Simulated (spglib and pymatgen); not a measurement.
A powder of TeI7 is tetragonal.

Simulated powder pattern, Cu Kα, λ = 1.54184 Å (kinematic, ideal powder, no thermal factors, no anomalous dispersion; the 18 strongest lines at most, above 1 %, up to 2θ = 90°):

```tsv
2θ (°)	I/Imax (%)
13.90	100
14.90	30
16.45	13
21.60	9.4
24.80	32
28.02	71
30.88	27
31.41	26
31.69	15
31.88	17
36.90	11
37.60	15
40.04	26
42.18	21
46.97	21
47.54	11
55.58	13
65.55	10
```

Problem. What lattice and cell parameters give these lines?

Solution. Centring P, a = b = 12.7380 Å, c = 5.9473 Å, α = β = γ = 90.00°. Lines: 13.90° (200), 14.90° (001), 16.45° (101), 21.60° (211), 24.80° (221), 28.02° (400), 30.88° (102), 31.41° (420), 31.69° (112), 31.88° (401), 36.90° (302), 37.60° (312), 40.04° (440), 42.18° (412), 46.97° (502)+(432), 47.54° (512), 55.58° (542), 65.55° (840). The structure behind the pattern has space group P4/nmm, origin choice 1 (No. 129); the lines alone need not fix it.

The structure is the DFT-relaxed one (GGA, GGA+U or r2SCAN) of Materials Project entry mp-725294. Worked out with spglib and pymatgen to 0.01 Å.
